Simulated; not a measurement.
Species: ScI (charge 0, singlet). 
Structure (B3LYP-D3(BJ)/def2-TZVP minimum search):
```
Sc
I 1 2.6101
```
Charge 0, spin multiplicity 1.

Total electronic energies in hartree. Correlated levels leave the core frozen unless marked. Spin-orbit coupling is left out. The frozen core is the preceding noble-gas configuration, with the filled d and f shells of earlier blocks. In def2 rows, elements after Kr have scalar-relativistic effective core potentials. CBS marks a two-point X^-3 extrapolation of the correlation energy; Hartree-Fock from the larger set. The bracket is a focal-point correction in the basis named.

The Hartree-Fock reference is unstable (checked in the largest basis), which strains HF and MP2. 

```json
[
 {"level": "HF/def2-QZVPPD", "program": "unnamed code", "energy (Eh)": "-1056.46022"},
 {"level": "RI-HF/def2-TZVPPD", "program": "unnamed code", "energy (Eh)": "-1056.44577"},
 {"level": "revPBE-D3(BJ)/def2-TZVPD", "program": "unnamed code + dftd3", "energy (Eh)": "-1058.34820"},
 {"level": "revPBE-D4/def2-TZVPD", "program": "unnamed code + dftd4", "energy (Eh)": "-1058.34886"},
 {"level": "B3LYP/def2-TZVPD", "program": "unnamed code", "energy (Eh)": "-1058.52024"},
 {"level": "r2SCANh-D4/def2-TZVPD", "program": "unnamed code + dftd4", "energy (Eh)": "-1058.46403"},
 {"level": "HSE06-D3(BJ)/def2-TZVPD", "program": "unnamed code + dftd3", "energy (Eh)": "-1058.21918"},
 {"level": "LC-wPBE-D4/def2-TZVPD", "program": "unnamed code + dftd4", "energy (Eh)": "(withheld)"},
 {"level": "PBE-QIDH/def2-TZVPD", "program": "unnamed code", "energy (Eh)": "(withheld)"},
 {"level": "MP2/def2-QZVPP", "program": "unnamed code", "energy (Eh)": "-1056.67256"},
 {"level": "CCSD/def2-TZVPPD", "program": "unnamed code", "energy (Eh)": "-1056.66169"},
 {"level": "CCSD/CBS(def2-TZVPPD,def2-QZVPPD)", "program": "unnamed code", "energy (Eh)": "-1056.7106"},
 {"level": "CCSD(T)/def2-QZVPPD", "program": "unnamed code", "energy (Eh)": "-1056.70982"},
 {"level": "RI-MP2/CBS(def2-TZVPPD,def2-QZVPPD)+[CCSD(T)-MP2]/def2-QZVPPD", "program": "unnamed code", "energy (Eh)": "-1056.7252"},
 {"level": "CCSD(T)/CBS(def2-TZVPPD,def2-QZVPPD)", "program": "unnamed code", "energy (Eh)": "-1056.7256"}
]
```

What belongs in the gaps?


- LC-wPBE-D4/def2-TZVPD, energy (Eh): -1058.26156
- PBE-QIDH/def2-TZVPD, energy (Eh): -1057.75277
